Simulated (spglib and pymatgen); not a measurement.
# TlCuHSeO₅: a form to analyse

TlCuHSeO5: monoclinic, a = 4.6659 Å, b = 6.1082 Å, c = 9.3625 Å, α = 90.00°, β = 97.38°, γ = 90.00°.

### Question
Compute d for (1 -1 2) and (2 0 -1) and their interplanar angle.

### Answer
d(1 -1 2) = 2.754 Å, d(2 0 -1) = 2.316 Å, angle between normals 59.7°; both lie in the zone [152].

### Question
Give the spacings of the planes (1 -2 2) and (0 -1 2) and the angle between them.

### Answer
d(1 -2 2) = 2.170 Å, d(0 -1 2) = 3.696 Å, angle between normals 31.8°; both lie in the zone [-2 -2 -1].

### Question
Give the spacings of the planes (100) and (0 1 -1) and the angle between them.

### Answer
d(100) = 4.627 Å, d(0 1 -1) = 5.103 Å, angle between normals 94.0°; both lie in the zone [011].

Coordinates from mp-696931 of the Materials Project (computed, not measured). (spglib and pymatgen; tolerance 0.01 Å.)
